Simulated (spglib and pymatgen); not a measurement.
This cell was written in a non-standard basis with a shifted origin.

```xyz
4
Lattice="-10.8336 -2.5968 -3.5749 -5.5145 3.7873 2.4401 5.6691 0.0667 -0.6243" Properties=species:S:1:pos:R:3 pbc="T T T"
Al     2.9008     0.4567    -0.3748
Al    -4.2134     2.4962     0.9066
Zr    -1.5759    -0.9524    -2.0074
Zr   -10.5704     1.3085    -1.0357
```

Question: Find the space group, the conventional cell and the occupied Wyckoff positions.

Answer: Orthorhombic, point group mmm, Pearson symbol oS8; the primitive cell holds 4 atoms. Sites, in one of the equivalent choices of origin:

Space group Cmcm (No. 63); a = 3.3787 Å, b = 10.8957 Å, c = 4.2631 Å, α = 90.00°, β = 90.00°, γ = 90.00°

```
atom  site  symmetry       x       y       z
----  ----  --------  ------  ------  ------
Zr      4c       m2m  0.0000  0.1593  0.2500
Al      4c       m2m  0.0000  0.4287  0.2500
```

Structure: Materials Project mp-11233, relaxed with DFT. By spglib and pymatgen, symprec 0.01 Å.
